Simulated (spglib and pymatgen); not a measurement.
```cif
data_Ge5Yb3
_chemical_formula_sum 'Yb3 Ge5'
_space_group_name_H-M_alt 'P-62m'
_space_group_IT_number 189
_space_group_name_Hall 'P -6 -2'
_cell_length_a 6.95099
_cell_length_b 6.95099
_cell_length_c 4.30010
_cell_angle_alpha 90.000
_cell_angle_beta 90.000
_cell_angle_gamma 120.000
loop_
_atom_site_label
_atom_site_type_symbol
_atom_site_symmetry_multiplicity
_atom_site_Wyckoff_symbol
_atom_site_fract_x
_atom_site_fract_y
_atom_site_fract_z
_atom_site_occupancy
Yb1 Yb 3 g 0.35723 0.35723 0.50000 1
Ge1 Ge 2 c 0.33333 0.66667 0.00000 1
Ge2 Ge 3 f 0.00000 0.26851 0.00000 1
```

Task: List the strongest reflections for neutron radiation (λ = 1.5401 Å).

Result: Simulated powder pattern, neutron, λ = 1.5401 Å (kinematic, ideal powder, no thermal factors, coherent scattering alone; the 30 strongest lines at most, above 1 %, up to 2θ = 90°):

| 2θ (°) | I/Imax (%) | hkl |
|---|---|---|
| 25.60 | 8.4 | (1 1 -2 0) |
| 33.10 | 100 | (1 1 -2 1) |
| 36.39 | 14 | (2 0 -2 1) |
| 39.56 | 15 | (2 1 -3 0) |
| 41.97 | 21 | (0002) |
| 45.03 | 9.8 | (2 1 -3 1) |
| 45.13 | 39 | (3 0 -3 0) |
| 49.81 | 5.0 | (1 1 -2 2) |
| 52.61 | 4.1 | (2 2 -4 0) |
| 54.93 | 2.9 | (3 1 -4 0) |
| 57.10 | 25 | (2 2 -4 1) |
| 59.05 | 16 | (2 1 -3 2) |
| 59.31 | 2.8 | (3 1 -4 1) |
| 63.33 | 45 | (3 0 -3 2) |
| 65.66 | 6.2 | (4 0 -4 1) |
| 67.78 | 5.1 | (3 2 -5 0) |
| 69.47 | 5.4 | (2 2 -4 2) |
| 71.06 | 28 | (1 1 -2 3) |
| 71.46 | 3.9 | (3 1 -4 2) |
| 71.70 | 18 | (3 2 -5 1) |
| 71.78 | 4.5 | (4 1 -5 0) |
| 73.03 | 4.6 | (2 0 -2 3) |
| 75.61 | 38 | (4 1 -5 1) |
| 78.83 | 4.2 | (2 1 -3 3) |
| 83.01 | 8.0 | (3 2 -5 2) |
| 83.24 | 5.6 | (5 0 -5 1) |
| 83.32 | 8.5 | (3 3 -6 0) |
| 85.20 | 7.6 | (4 2 -6 0) |
| 86.78 | 7.3 | (4 1 -5 2) |
| 88.28 | 14 | (2 2 -4 3) |

The structure is the DFT-relaxed one (GGA, GGA+U or r2SCAN) of Materials Project entry mp-767. Analysis: spglib and pymatgen, 0.01 Å.
